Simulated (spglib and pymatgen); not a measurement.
Space group I4/mmm (No. 139); a = b = 3.8383 Å, c = 7.6893 Å, α = β = γ = 90.00°

| atom | site | symmetry | x | y | z |
|---|---|---|---|---|---|
| Rh | 4d | -4m2 | 0.0000 | 0.5000 | 0.2500 |
| Rh | 2b | 4/mmm | 0.0000 | 0.0000 | 0.5000 |
| Pt | 2a | 4/mmm | 0.0000 | 0.0000 | 0.0000 |

Task: List all atoms of the conventional cell.

Result: 8 atoms, in fractional coordinates:

```tsv
atom	x	y	z
Rh	0.0000	0.5000	0.2500
Rh	0.0000	0.5000	0.7500
Rh	0.5000	0.0000	0.2500
Rh	0.5000	0.0000	0.7500
Rh	0.0000	0.0000	0.5000
Rh	0.5000	0.5000	0.0000
Pt	0.0000	0.0000	0.0000
Pt	0.5000	0.5000	0.5000
```

The structure is the DFT-relaxed one (GGA, GGA+U or r2SCAN) of Materials Project entry mp-974376. By spglib and pymatgen, symprec 0.01 Å.
